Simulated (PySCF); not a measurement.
Gas-phase reaction: 2 (CH3)3SiH ⇌ 2 ethylsilane + C2H4

Energies from PySCF, thermal terms from the rigid-rotor harmonic-oscillator model, ideal gas at 1 bar. † marks an energy on the PBE0/def2-TZVP geometry and frequencies; other levels use their own. CCSD(T) freezes the core. 6-31G* has spherical d functions here. All species are closed-shell singlets. B3LYP is the form with VWN-RPA correlation. CCSD(T) isn't extrapolated to the basis-set limit.

```tsv
level	ΔH°(298 K), kJ
B3LYP/6-31G*	245
B3LYP/def2-TZVP†	___
CCSD(T)/def2-SVP†	___
HF/def2-TZVP†	___
M06-2X/def2-TZVP†	___
PBE/def2-SVP	259
PBE/def2-TZVP†	276
PBE0/def2-TZVP	288
ωB97M-V/def2-TZVP†	288
ωB97X-V/def2-TZVP†	285
```

Task: Fill in the missing entries.

Result: 
- B3LYP/def2-TZVP†, ΔH°(298 K), kJ: 254
- CCSD(T)/def2-SVP†, ΔH°(298 K), kJ: 230
- HF/def2-TZVP†, ΔH°(298 K), kJ: 233
- M06-2X/def2-TZVP†, ΔH°(298 K), kJ: 287
